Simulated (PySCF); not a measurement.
H2I2Si, charge -1, doublet, at a GFN2-xTB geometry (a state made from the parent by changing its charge; the spin is typed, not shown lowest) (all electrons, no relativity) (in this run its highest filled SCF level lies above zero, so its values depend strongly on the basis, on diffuse functions most of all); PBE/STO-3G in PySCF.

PySCF was given this input:
```python
from pyscf import gto, scf, dft

mol = gto.Mole()
mol.atom = '''
    Si   -0.000248   -0.268467    0.009899
    I     2.696557    0.053061   -0.014447
    I    -2.696454    0.058952    0.010316
    H     0.004565   -1.044731    1.242786
    H    -0.006576   -1.133412   -1.162469
'''
mol.basis = 'sto-3g'
mol.charge = -1
mol.spin = 1
mol.verbose = 4
mol.build()

mf = dft.UKS(mol)
mf.xc = 'pbe'
mf.kernel()
```

Question: Write the output that PySCF gives for this input, abridged.

Answer: 
```
PySCF version 2.14.0

[INPUT] verbose = 4
[INPUT] num. atoms = 5
[INPUT] num. electrons = 123
[INPUT] charge = -1
[INPUT] spin (= nelec alpha-beta = 2S) = 1
[INPUT] symmetry False subgroup None
[INPUT] Mole.unit = angstrom
[INPUT] Symbol           X                Y                Z      unit          X                Y                Z       unit  Magmom
[INPUT]  1 Si    -0.000248000000  -0.268467000000   0.009899000000 AA   -0.000468652079  -0.507329103484   0.018706398907 Bohr   0.0
[INPUT]  2 I      2.696557000000   0.053061000000  -0.014447000000 AA    5.095754209279   0.100270757896  -0.027300873322 Bohr   0.0
[INPUT]  3 I     -2.696454000000   0.058952000000   0.010316000000 AA   -5.095559567488   0.111403134495   0.019494414701 Bohr   0.0
[INPUT]  4 H      0.004565000000  -1.044731000000   1.242786000000 AA    0.008626599759  -1.974255463843   2.348525171444 Bohr   0.0
[INPUT]  5 H     -0.006576000000  -1.133412000000  -1.162469000000 AA   -0.012426838995  -2.141838266296  -2.196748038297 Bohr   0.0

nuclear repulsion = 610.568832669931
number of shells = 29
number of NR pGTOs = 195
number of NR cGTOs = 65
basis = sto-3g
ecp = {}

******** <class 'pyscf.dft.uks.UKS'> ********
method = UKS
initial guess = minao
damping factor = 0
level_shift factor = 0
DIIS = <class 'pyscf.scf.diis.CDIIS'>
diis_start_cycle = 1
diis_space = 8
diis_damp = 0
SCF conv_tol = 1e-09
SCF conv_tol_grad = None
SCF max_cycles = 50
direct_scf = True
direct_scf_tol = 1e-13
number electrons alpha = 62  beta = 61
XC library pyscf.dft.libxc version 7.1.2
    S. Lehtola, C. Steigemann, M. J. T. Oliveira, and M. A. L. Marques,  SoftwareX 7, 1–5 (2018)
XC functionals = pbe
    J. P. Perdew, K. Burke, and M. Ernzerhof,  Phys. Rev. Lett. 77, 3865 (1996)
    J. P. Perdew, K. Burke, and M. Ernzerhof,  Phys. Rev. Lett. 78, 1396 (1997)
    J. P. Perdew, K. Burke, and M. Ernzerhof,  Phys. Rev. Lett. 77, 3865 (1996)
    J. P. Perdew, K. Burke, and M. Ernzerhof,  Phys. Rev. Lett. 78, 1396 (1997)
radial grids:
    Treutler-Ahlrichs [JCP 102, 346 (1995); DOI:10.1063/1.469408] (M4) radial grids

becke partition: Becke, JCP 88, 2547 (1988); DOI:10.1063/1.454033
pruning grids: <function nwchem_prune>
grids dens level: 3
symmetrized grids: False
atomic radii adjust function: <function treutler_atomic_radii_adjust>
small_rho_cutoff = 0
Set gradient conv threshold to 3.16228e-05
tot grids = 82712
init E= -13948.3579193791

cycle= 1 E= -13991.4875847105  delta_E= -43.1  |g|= 0.195  |ddm|= 1.88
cycle= 2 E= -13991.4579832636  delta_E= 0.0296  |g|= 0.282  |ddm|= 1.59
cycle= 3 E= -13991.5646755529  delta_E= -0.107  |g|= 0.0304  |ddm|= 0.854
cycle= 4 E= -13991.5656285537  delta_E= -0.000953  |g|= 0.00598  |ddm|= 0.0886
cycle= 5 E= -13991.5656648401  delta_E= -3.63e-05  |g|= 0.000793  |ddm|= 0.0166
cycle= 6 E= -13991.5656659474  delta_E= -1.11e-06  |g|= 0.000106  |ddm|= 0.00304
cycle= 7 E= -13991.5656659718  delta_E= -2.44e-08  |g|= 1.67e-05  |ddm|= 0.000488
cycle= 8 E= -13991.5656659723  delta_E= -4.55e-10  |g|= 8.44e-07  |ddm|= 6.85e-05
Extra cycle  E= -13991.5656659723  delta_E= -2.55e-11  |g|= 7.45e-07  |ddm|= 5.64e-06
converged SCF energy = -13991.5656659723  <S^2> = 0.75059027  2S+1 = 2.0005902
```
